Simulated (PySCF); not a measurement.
Gas-phase reaction: 3 Sn2O2 + 2 F2O = 2 SnF2 + 4 SnO2

Energies from PySCF, thermal terms from the rigid-rotor harmonic-oscillator model, ideal gas at 1 bar. † marks an energy on the PBE0/def2-TZVP geometry and frequencies. MP2 freezes the core. All species are closed-shell singlets. Sn: scalar-relativistic def2 core potential, no spin-orbit coupling. Sn2O2, SnO2: computed as isolated molecules; such fragments, hydroxides, amides, oligomers or adducts are transient or little studied in the gas. MP2 isn't extrapolated to the basis-set limit; its ΔH°(298 K) is -218.8 kJ in def2-SVP and -329.7 kJ in def2-TZVPP. The harmonic model lacks anharmonicity and excited electronic states, which grow with temperature; levels with a mode under 35 cm⁻¹ are left out.

| level | ΔE electronic, kJ | ΔH°(298 K), kJ | ΔS°(298 K), J/K | ΔG°(800 K), kJ |
|---|---|---|---|---|
| BLYP/def2-TZVP† | -297 | -301 | 154 | -426 |
| M06-2X/def2-TZVP† | -114 | -118 | 154 | -243 |
| MP2/def2-TZVPP† | -326 | -330 | 154 | -455 |
| PBE0/def2-SVP† | 65 | 60 | 154 | -65 |
| r2SCAN/def2-TZVP† | -193 | -197 | 154 | -322 |
| LDA/def2-TZVP† | -114 | -119 | 154 | -244 |
ΔH° is lowest at MP2/def2-TZVPP† and highest at PBE0/def2-SVP†. No reference value is set beside these.
